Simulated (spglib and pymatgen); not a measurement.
SrNdFeO₄: a form to analyse

Space group I4mm (No. 107); a = b = 3.9034 Å, c = 12.5666 Å, α = β = γ = 90.00°

```csv
atom,site,symmetry,x,y,z
Sr,2a,4mm,0.0000,0.0000,0.6451
Nd,2a,4mm,0.0000,0.0000,0.3612
Fe,2a,4mm,0.0000,0.0000,0.0048
O,2a,4mm,0.0000,0.0000,0.8335
O,2a,4mm,0.0000,0.0000,0.1728
O,4b,2mm.,0.0000,0.5000,0.4912
```

Which lines does a powder of this crystal give with neutron radiation (λ = 1.5401 Å)?

Simulated powder pattern, neutron, λ = 1.5401 Å (kinematic, ideal powder, no thermal factors, coherent scattering alone; the 30 strongest lines at most, above 1 %, up to 2θ = 90°):

```json
[
 {"2θ (°)": "14.08", "d (Å)": "6.283", "I/Imax (%)": "30", "hkl": "(002)"},
 {"2θ (°)": "23.84", "d (Å)": "3.728", "I/Imax (%)": "10", "hkl": "(101)"},
 {"2θ (°)": "31.29", "d (Å)": "2.856", "I/Imax (%)": "22", "hkl": "(103)"},
 {"2θ (°)": "32.40", "d (Å)": "2.760", "I/Imax (%)": "50", "hkl": "(110)"},
 {"2θ (°)": "35.48", "d (Å)": "2.527", "I/Imax (%)": "19", "hkl": "(112)"},
 {"2θ (°)": "42.74", "d (Å)": "2.113", "I/Imax (%)": "41", "hkl": "(105)"},
 {"2θ (°)": "43.14", "d (Å)": "2.094", "I/Imax (%)": "41", "hkl": "(006)"},
 {"2θ (°)": "43.60", "d (Å)": "2.074", "I/Imax (%)": "42", "hkl": "(114)"},
 {"2θ (°)": "46.48", "d (Å)": "1.952", "I/Imax (%)": "100", "hkl": "(200)"},
 {"2θ (°)": "48.81", "d (Å)": "1.864", "I/Imax (%)": "11", "hkl": "(202)"},
 {"2θ (°)": "52.89", "d (Å)": "1.729", "I/Imax (%)": "4.9", "hkl": "(211)"},
 {"2θ (°)": "54.97", "d (Å)": "1.668", "I/Imax (%)": "28", "hkl": "(116)"},
 {"2θ (°)": "57.10", "d (Å)": "1.611", "I/Imax (%)": "15", "hkl": "(213)"},
 {"2θ (°)": "58.71", "d (Å)": "1.571", "I/Imax (%)": "7.6", "hkl": "(008)"},
 {"2θ (°)": "64.97", "d (Å)": "1.434", "I/Imax (%)": "41", "hkl": "(215)"},
 {"2θ (°)": "65.27", "d (Å)": "1.428", "I/Imax (%)": "85", "hkl": "(206)"},
 {"2θ (°)": "67.83", "d (Å)": "1.380", "I/Imax (%)": "55", "hkl": "(220)"},
 {"2θ (°)": "68.67", "d (Å)": "1.365", "I/Imax (%)": "2.5", "hkl": "(118)"},
 {"2θ (°)": "69.68", "d (Å)": "1.348", "I/Imax (%)": "6.7", "hkl": "(222)"},
 {"2θ (°)": "73.02", "d (Å)": "1.294", "I/Imax (%)": "1.5", "hkl": "(301)"},
 {"2θ (°)": "76.59", "d (Å)": "1.243", "I/Imax (%)": "5.1", "hkl": "(303)"},
 {"2θ (°)": "77.20", "d (Å)": "1.234", "I/Imax (%)": "24", "hkl": "(310)"},
 {"2θ (°)": "77.99", "d (Å)": "1.224", "I/Imax (%)": "21", "hkl": "(208)"},
 {"2θ (°)": "78.95", "d (Å)": "1.211", "I/Imax (%)": "11", "hkl": "(312)"},
 {"2θ (°)": "83.59", "d (Å)": "1.155", "I/Imax (%)": "15", "hkl": "(305)"},
 {"2θ (°)": "83.86", "d (Å)": "1.152", "I/Imax (%)": "63", "hkl": "(226)"},
 {"2θ (°)": "84.18", "d (Å)": "1.149", "I/Imax (%)": "32", "hkl": "(314)"},
 {"2θ (°)": "84.64", "d (Å)": "1.144", "I/Imax (%)": "12", "hkl": "(1 1 10)"},
 {"2θ (°)": "89.23", "d (Å)": "1.096", "I/Imax (%)": "34", "hkl": "(1 0 11)"}
]
```

Structure: Materials Project mp-1218098, relaxed with DFT. By spglib and pymatgen, symprec 0.01 Å.
